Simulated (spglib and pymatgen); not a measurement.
EuAsPd in P6₃/mmc

```cif
data_As2Eu2Pd2
_chemical_formula_sum 'Eu2 As2 Pd2'
_space_group_name_H-M_alt 'P63/mmc'
_space_group_IT_number 194
_space_group_name_Hall '-P 6c 2c'
_cell_length_a 4.28963
_cell_length_b 4.28963
_cell_length_c 8.42993
_cell_angle_alpha 90.000
_cell_angle_beta 90.000
_cell_angle_gamma 120.000
loop_
_atom_site_label
_atom_site_type_symbol
_atom_site_symmetry_multiplicity
_atom_site_Wyckoff_symbol
_atom_site_fract_x
_atom_site_fract_y
_atom_site_fract_z
_atom_site_occupancy
Eu1 Eu 2 a 0.00000 0.00000 0.00000 1
As1 As 2 c 0.33333 0.66667 0.25000 1
Pd1 Pd 2 d 0.66667 0.33333 0.25000 1
```

**Question.** What layers does a cut along (110) meet, and what is the surface unit cell?

**Answer.** Surface mesh 7.430 Å × 8.430 Å, angle 90.0°, area 62.63 Å². The stacking repeats (up to a lateral shift) every 2.145 Å. Layers (atoms within 0.1 Å grouped), per mesh:

| layer | height (Å) | atoms | gap to next (Å) |
|---|---|---|---|
| 1 | 0.00 | Eu2 As2 Pd2 | 2.14 |

Coordinates from mp-1025079 of the Materials Project (computed, not measured). Analysis: spglib and pymatgen, 0.01 Å.
